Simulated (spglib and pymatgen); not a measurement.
Space group Pnma (No. 62); a = 5.330 Å, b = 16.235 Å, c = 5.408 Å, α = β = γ = 90.00°

```tsv
atom	site	symmetry	x	y	z
Sr	8d	1	0.0007	0.6112	0.4923
Co	4c	.m.	0.4632	0.2500	0.4379
Co	4a	-1	0.0000	0.0000	0.0000
O	4c	.m.	0.1056	0.2500	0.3877
O	8d	1	0.2509	0.0030	0.2489
O	8d	1	0.0086	0.1426	0.9756
```

Primitive lattice vectors (Å):
```
 5.3297   0.0000   0.0000
 0.0000  16.2348   0.0000
 0.0000   0.0000   5.4081
```

Task: Compute the reciprocal basis b1, b2, b3 (a_i·b_j = 2π δ_ij).

Result: rows in 1/Å:
```
1.1789  0.0000  0.0000
0.0000  0.3870  0.0000
0.0000  0.0000  1.1618
```

Zone volume 0.5301 Å⁻³.

Task: How many irreducible k-points remain of a Γ-centred 6×2×6 mesh, with time reversal?

Result: 32 of 72.

Coordinates from mp-645208 of the Materials Project (computed, not measured). Worked out with spglib and pymatgen to 0.01 Å.
